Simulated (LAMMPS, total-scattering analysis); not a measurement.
**How atoms changes the structure of Cu81Zr19**

Each member is made by classical molecular dynamics (LAMMPS) with the Finnis-Sinclair Cu-Zr potential (Mendelev, file CuZr_mm.eam.fs of the LAMMPS distribution), cooled at 200 K/ps (100 K/ps at least while the volume is held), and sampled at 1850 K. Composition: Cu 81.0, Zr 19.0 atom %.

S(Q) is the Faber–Ziman total, Σ ci cj fi fj (Sij − 1)/⟨f⟩² + 1. Below 4 Å⁻¹ the partials are summed on each cell's reciprocal vectors and folded with a narrow Gaussian, which lowers sharp peaks; above it they are tapered transforms of g(r). In small cells such peak positions are good to about 0.1 Å⁻¹. X-rays take neutral-atom form factors, neutrons coherent lengths (Cu 7.718, Zr 7.16 fm). G(r) = 4πrρ₀[g(r) − 1] carries the resolution of a Lorch-windowed transform up to 18 Å⁻¹. The patterns are simulated, not measured. The cell is small: beyond half the box only the part of each shell inside it is counted, and low-Q values rest on few vectors. An empirical potential describes the real material only near what it was fitted to; melting points and liquid densities can be off by several percent.

```
atoms   state  density (g/cm³)  first clear X-ray maximum (Å⁻¹)  its height (X-ray)  first clear neutron maximum (Å⁻¹)  its height (neutron)  Cu–Cu (Å)  Cu around Cu  Cu–Zr (Å)  wall time
  100  liquid            7.321                             2.83                2.06                               2.85                  2.04       2.61          8.84       2.69      3.8 s
  300  liquid            7.331                             2.86                2.04                               2.89                  2.05       2.52          9.40       2.76       12 s
  900  liquid            7.309                             2.87                2.12                               2.89                  2.11       2.49          9.33       2.77       33 s
 2400  liquid            7.317                             2.83                2.10                               2.85                  2.08       2.52          9.14       2.78       89 s
```

The neutron S(Q):

```
Q (Å⁻¹)   100   300   900  2400
    0.8  0.11  0.09  0.09  0.09
    1.1  0.10  0.09  0.09  0.09
    1.4  0.11  0.10  0.11  0.10
    1.7  0.13  0.13  0.13  0.13
    2.0  0.21  0.20  0.21  0.20
    2.3  0.54  0.52  0.53  0.52
    2.6  1.48  1.52  1.40  1.42
    2.9  2.03  2.04  2.11  2.06
    3.2  1.38  1.43  1.42  1.41
    3.5  0.89  0.89  0.89  0.88
    3.8  0.72  0.71  0.70  0.69
    4.1  0.73  0.71  0.70  0.70
    4.4  0.83  0.82  0.82  0.83
    4.7  0.99  1.03  1.01  1.02
    5.0  1.10  1.10  1.10  1.10
    5.3  1.12  1.08  1.10  1.10
    5.6  1.09  1.10  1.10  1.10
    5.9  1.04  1.05  1.04  1.03
    6.2  0.97  0.97  0.97  0.96
    6.5  0.93  0.94  0.94  0.95
    6.8  0.95  0.96  0.95  0.96
    7.1  0.99  0.98  0.98  0.98
    7.4  1.01  1.00  1.01  1.01
    7.7  1.02  1.02  1.03  1.02
    8.0  1.02  1.02  1.02  1.02
```

Times are on 1 thread of Intel(R) Xeon(R) 6975P-C (Granite Rapids) (shared host).

The transform reaches only 7.8 Å in the smallest cell and 16.0 Å in the largest, and the reciprocal vectors start at 0.54 and 0.19 Å⁻¹, so low-Q values of the small cells are sparse and noisy. Each member is one run, so shifts of a few hundredths of an Å, 0.1 to 0.2 in peak height or 1 % in density may be noise.

[Logs are printed without paths, hosts, clocks, repeated set-up lines and the standing remarks that a program may print on its own settings, such as how far it seeks lower states.]
